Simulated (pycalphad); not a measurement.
CALPHAD calculation (pycalphad, COST 507 light-alloy database (1999)), 1 atm. The database dates from 1999; later assessments differ in places, in temperatures and in the compounds included. Kinetics are ignored, which matters at the lower temperatures.

Molar enthalpy of Mg-0.63Zn-0.86Cu (at.%) in equilibrium (SER reference):

```tsv
T (°C)	H (kJ/mol)	phases
777	30.23	liquid
727	28.51	liquid
677	26.79	liquid
652	25.94	liquid
627	20.98	liquid + hcp
577	16.37	hcp + liquid
527	14.33	hcp + liquid
477	12.63	hcp + liquid
427	10.62	hcp + CUMG2 + LAVES_C15
402	9.88	hcp + CUMG2 + LAVES_C15
377	9.15	hcp + CUMG2 + LAVES_C15
327	7.71	hcp + CUMG2 + LAVES_C15
277	6.30	hcp + CUMG2 + LAVES_C15
227	4.92	hcp + LAVES_C15 + CUMG2
177	3.56	hcp + LAVES_C15 + CUMG2
127	2.23	hcp + LAVES_C15 + CUMG2
77	0.93	hcp + LAVES_C15 + CUMG2
```

Cooling from 652 °C to 427 °C, across the freezing range, releases 15.3 kJ/mol, or 615 J/g. The slope is 34 J/(mol K) in the liquid and 30 J/(mol K) just below the solidus, where it includes any heat of precipitation. Liquidus 638 °C, solidus 440 °C. Changes were sought between steps of 25 K, so a narrower field can be missed.

Database names, with the compositions (at.%) that they take in these runs: CUMG2: Mg 67 Cu 33; LAVES_C15: Zn 32-36 Mg 33 Cu 30-34.
